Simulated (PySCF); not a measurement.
Gas-phase reaction: 2 SbI₃ + 2 SbCl₃ → Sb₄ + 6 ICl

Method: PySCF energies plus ideal-gas RRHO corrections (1 bar). † marks an energy on the PBE0/def2-TZVP geometry and frequencies. All species are closed-shell singlets. B3LYP is the form with VWN-RPA correlation. I, Sb: scalar-relativistic def2 core potential, no spin-orbit coupling. The harmonic model lacks anharmonicity and excited electronic states, which grow with temperature; levels with a mode under 35 cm⁻¹ are left out. Soft modes under 120 cm⁻¹ make the harmonic entropy rough for SbI₃, SbCl₃.

```json
[
 {"level": "B3LYP/def2-TZVP†", "ΔE electronic, kJ": "1034", "ΔH°(298 K), kJ": "1026", "ΔS°(298 K), J/K": "363", "ΔG°(2500 K), kJ": "197"},
 {"level": "M06-2X/def2-TZVP†", "ΔE electronic, kJ": "1144", "ΔH°(298 K), kJ": "1136", "ΔS°(298 K), J/K": "363", "ΔG°(2500 K), kJ": "306"},
 {"level": "PBE/def2-TZVP†", "ΔE electronic, kJ": "1025", "ΔH°(298 K), kJ": "1017", "ΔS°(298 K), J/K": "363", "ΔG°(2500 K), kJ": "188"},
 {"level": "PBE0/def2-SVP†", "ΔE electronic, kJ": "1086", "ΔH°(298 K), kJ": "1078", "ΔS°(298 K), J/K": "363", "ΔG°(2500 K), kJ": "249"},
 {"level": "r2SCAN/def2-TZVP†", "ΔE electronic, kJ": "1106", "ΔH°(298 K), kJ": "1098", "ΔS°(298 K), J/K": "363", "ΔG°(2500 K), kJ": "269"},
 {"level": "LDA/def2-TZVP†", "ΔE electronic, kJ": "1081", "ΔH°(298 K), kJ": "1073", "ΔS°(298 K), J/K": "363", "ΔG°(2500 K), kJ": "244"}
]
```
ΔH° is lowest at PBE/def2-TZVP† and highest at M06-2X/def2-TZVP†. No reference value is set beside these.
